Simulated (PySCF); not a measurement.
Gas-phase reaction: 3 H₃SiGeH₃ + NH₃ = Ge₃H₈ + 3 SiH₄ + NH

Computed with PySCF and rigid-rotor harmonic-oscillator thermochemistry at 1 bar. † marks an energy on the PBE0/def2-TZVP geometry and frequencies; other levels use their own. MP2 freezes the core. 6-31G* has spherical d functions here. Open shells (unrestricted): NH (multiplicity 3); the rest are closed-shell singlets. B3LYP is the form with VWN-RPA correlation. Ge: all electrons, no relativistic terms. MP2 isn't extrapolated to the basis-set limit.

| level | ΔH°(298 K), kJ |
|---|---|
| B3LYP/6-31G* | ? |
| B3LYP/def2-TZVP† | 345 |
| BLYP/def2-TZVP† | 348 |
| HF/def2-TZVP† | ? |
| MP2/def2-SVP† | 337 |
| MP2/def2-TZVPP† | 371 |
| PBE/def2-TZVP† | ? |
| PBE0/def2-TZVP | 374 |
| r2SCAN/def2-TZVP† | 362 |
| ωB97M-V/def2-TZVP† | ? |

Question: Complete the blanks.

Answer: 
- B3LYP/6-31G*, ΔH°(298 K), kJ: 332
- HF/def2-TZVP†, ΔH°(298 K), kJ: 169
- PBE/def2-TZVP†, ΔH°(298 K), kJ: 393
- ωB97M-V/def2-TZVP†, ΔH°(298 K), kJ: 363
